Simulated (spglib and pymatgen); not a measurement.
Space group Cmme (No. 67); a = 7.527 Å, b = 11.246 Å, c = 5.310 Å, α = 90.00°, β = 90.00°, γ = 90.00°

| atom | site | symmetry | x | y | z |
|---|---|---|---|---|---|
| Zr | 4a | 222 | 0.2500 | 0.0000 | 0.0000 |
| Pb | 4g | mm2 | 0.0000 | 0.2500 | 0.4659 |
| F | 16o | 1 | 0.3129 | 0.1286 | 0.2563 |
| F | 8m | m.. | 0.0000 | 0.0692 | 0.1638 |

Task: With the formal charges Zr +4, Pb +2, F -1, give the electrostatic site potentials and the Ewald energy per formula unit.

Result: Ewald energy -128.34 eV per ZrPbF6 (-12383 kJ/mol). Potentials: Zr (4a) -36.76 V, Pb (4g) -19.42 V, F (16o) 11.25 V, F (8m) 12.91 V (zero of potential: the cell average). This is the point-charge term alone, without repulsion, polarisation or covalency.

The structure is the DFT-relaxed one (GGA, GGA+U or r2SCAN) of Materials Project entry mp-7310. Worked out with spglib and pymatgen to 0.01 Å.
